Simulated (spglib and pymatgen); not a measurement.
Space group Pmmm (No. 47); a = 3.866 Å, b = 3.930 Å, c = 11.838 Å, α = β = γ = 90.00°

| atom | site | symmetry | x | y | z |
|---|---|---|---|---|---|
| Ba | 2t | mm2 | 0.5000 | 0.5000 | 0.1807 |
| Gd | 1h | mmm | 0.5000 | 0.5000 | 0.5000 |
| Cu | 2q | mm2 | 0.0000 | 0.0000 | 0.3516 |
| Cu | 1a | mmm | 0.0000 | 0.0000 | 0.0000 |
| O | 2q | mm2 | 0.0000 | 0.0000 | 0.1590 |
| O | 2r | mm2 | 0.0000 | 0.5000 | 0.3765 |
| O | 2s | mm2 | 0.5000 | 0.0000 | 0.3759 |
| O | 1e | mmm | 0.0000 | 0.5000 | 0.0000 |

Task: Expand the sites to the full conventional cell.

Result: 13 atoms, in fractional coordinates:

| atom | x | y | z |
|---|---|---|---|
| Ba | 0.5000 | 0.5000 | 0.1807 |
| Ba | 0.5000 | 0.5000 | 0.8193 |
| Gd | 0.5000 | 0.5000 | 0.5000 |
| Cu | 0.0000 | 0.0000 | 0.3516 |
| Cu | 0.0000 | 0.0000 | 0.6484 |
| Cu | 0.0000 | 0.0000 | 0.0000 |
| O | 0.0000 | 0.0000 | 0.1590 |
| O | 0.0000 | 0.0000 | 0.8410 |
| O | 0.0000 | 0.5000 | 0.3765 |
| O | 0.0000 | 0.5000 | 0.6235 |
| O | 0.5000 | 0.0000 | 0.3759 |
| O | 0.5000 | 0.0000 | 0.6241 |
| O | 0.0000 | 0.5000 | 0.0000 |

The structure is the DFT-relaxed one (GGA, GGA+U or r2SCAN) of Materials Project entry mp-19813. Worked out with spglib and pymatgen to 0.01 Å.
